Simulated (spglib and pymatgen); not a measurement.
Simulated powder pattern, Fe Kα, λ = 1.93735 Å (kinematic, ideal powder, no thermal factors, no anomalous dispersion; the 14 strongest lines at most, above 1 %, up to 2θ = 90°):

```
2θ (°)  I/Imax (%)
------  ----------
22.44           11
22.86           38
31.84          100
40.66           35
41.97           33
46.18           16
46.93          9.5
47.52          9.3
53.13           14
57.96           13
61.53           34
73.15           12
76.40           10
77.28          9.9
```

### Question
To which candidate does the pattern belong?
(A) TiO, P-62m (No. 189), a = b = 4.9891 Å, c = 2.8733 Å, α = β = 90.00°, γ = 120.00°
(B) Ti6O, P-31m (No. 162), a = b = 5.1048 Å, c = 4.7306 Å, α = β = 90.00°, γ = 120.00°
(C) TiO2, P2₁/c (No. 14), a = 4.8127 Å, b = 4.8719 Å, c = 5.0410 Å, α = γ = 90.00°, β = 99.86°
(D) Ti3O5, C2/m (No. 12), a = 9.7807 Å, b = 3.7872 Å, c = 9.9611 Å, α = γ = 90.00°, β = 91.87°

### Answer
D, Ti3O5, C2/m (No. 12), a = 9.7807 Å, b = 3.7872 Å, c = 9.9611 Å, α = γ = 90.00°, β = 91.87°

Other candidates: Ti6O, DFT-relaxed, Materials Project mp-882; TiO, DFT-relaxed, Materials Project mp-1071163; TiO2, DFT-relaxed, Materials Project mp-430.

Coordinates from mp-556480 of the Materials Project (computed, not measured). By spglib and pymatgen, symprec 0.01 Å.
